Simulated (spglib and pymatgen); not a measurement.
```
CELL_PARAMETERS angstrom
      6.38941     0.00000     0.00000
      0.00000     6.38941     0.00000
      0.00000     0.00000     6.38941
ATOMIC_POSITIONS crystal
  Sb 0.87254 0.62746 0.37254
  Sb 0.62746 0.37254 0.87254
  Sb 0.37254 0.87254 0.62746
  Sb 0.12746 0.12746 0.12746
  Pd 0.74794 0.24794 0.25206
  Pd 0.75206 0.75206 0.75206
  Pd 0.24794 0.25206 0.74794
  Pd 0.25206 0.74794 0.24794
  Se 0.36720 0.36720 0.36720
  Se 0.13280 0.63280 0.86720
  Se 0.86720 0.13280 0.63280
  Se 0.63280 0.86720 0.13280
```

Convert this structure to an XYZ file.


```xyz
12
Lattice="6.3894 0.0000 0.0000 0.0000 6.3894 0.0000 0.0000 0.0000 6.3894" Properties=species:S:1:pos:R:3 pbc="T T T"
Sb     5.5750     4.0091     2.3803
Sb     4.0091     2.3803     5.5750
Sb     2.3803     5.5750     4.0091
Sb     0.8144     0.8144     0.8144
Pd     4.7789     1.5842     1.6105
Pd     4.8052     4.8052     4.8052
Pd     1.5842     1.6105     4.7789
Pd     1.6105     4.7789     1.5842
Se     2.3462     2.3462     2.3462
Se     0.8485     4.0432     5.5409
Se     5.5409     0.8485     4.0432
Se     4.0432     5.5409     0.8485
```

Coordinates from mp-4368 of the Materials Project (computed, not measured). Analysis: spglib and pymatgen, 0.01 Å.
